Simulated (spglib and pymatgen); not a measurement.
Total pair distribution g(r) of the ideal crystal, all pairs weighted alike, broadened by a Gaussian of σ = 0.08 Å:

| r (Å) | g(r) |
|---|---|
| 2.1 | 0.00 |
| 2.2 | 0.04 |
| 2.3 | 0.27 |
| 2.4 | 0.40 |
| 2.5 | 0.66 |
| 2.6 | 1.59 |
| 2.7 | 1.68 |
| 2.8 | 1.32 |
| 2.9 | 2.32 |
| 3.0 | 4.12 |
| 3.1 | 3.28 |
| 3.2 | 2.08 |
| 3.3 | 0.79 |
| 3.4 | 0.26 |
| 3.5 | 0.65 |
| 3.6 | 0.59 |
| 3.7 | 0.45 |
| 3.8 | 0.36 |
| 3.9 | 0.26 |
| 4.0 | 0.83 |
| 4.1 | 0.93 |
| 4.2 | 0.40 |
| 4.3 | 0.31 |
| 4.4 | 0.64 |
| 4.5 | 0.95 |
| 4.6 | 0.71 |
| 4.7 | 0.74 |
| 4.8 | 1.27 |
| 4.9 | 1.34 |
| 5.0 | 0.98 |
| 5.1 | 1.36 |
| 5.2 | 1.63 |
| 5.3 | 1.33 |
| 5.4 | 1.62 |
| 5.5 | 1.54 |
| 5.6 | 0.85 |
| 5.7 | 0.77 |
| 5.8 | 0.90 |
| 5.9 | 0.73 |
| 6.0 | 0.84 |

Q: To which candidate does the pair distribution belong?
A) TbSi3Rh, I4mm (No. 107), a = b = 4.1586 Å, c = 9.7558 Å, α = β = γ = 90.00°
B) Tb2Al3Si2, C2/m (No. 12), a = 10.1706 Å, b = 4.0481 Å, c = 6.6076 Å, α = γ = 90.00°, β = 101.24°
C) Tb(SiRh)2, I4/mmm (No. 139), a = b = 4.0437 Å, c = 9.9609 Å, α = β = γ = 90.00°
D) Tb(AlGe)2, P-3m1 (No. 164), a = b = 4.2291 Å, c = 6.6725 Å, α = β = 90.00°, γ = 120.00°

A: B, Tb2Al3Si2, C2/m (No. 12), a = 10.1706 Å, b = 4.0481 Å, c = 6.6076 Å, α = γ = 90.00°, β = 101.24°

Other candidates: TbSi3Rh, DFT-relaxed, Materials Project mp-1068827; Tb(SiRh)2, DFT-relaxed, Materials Project mp-3097; Tb(AlGe)2, DFT-relaxed, Materials Project mp-7157.

Structure: Materials Project mp-3194, relaxed with DFT. Worked out with spglib and pymatgen to 0.01 Å.
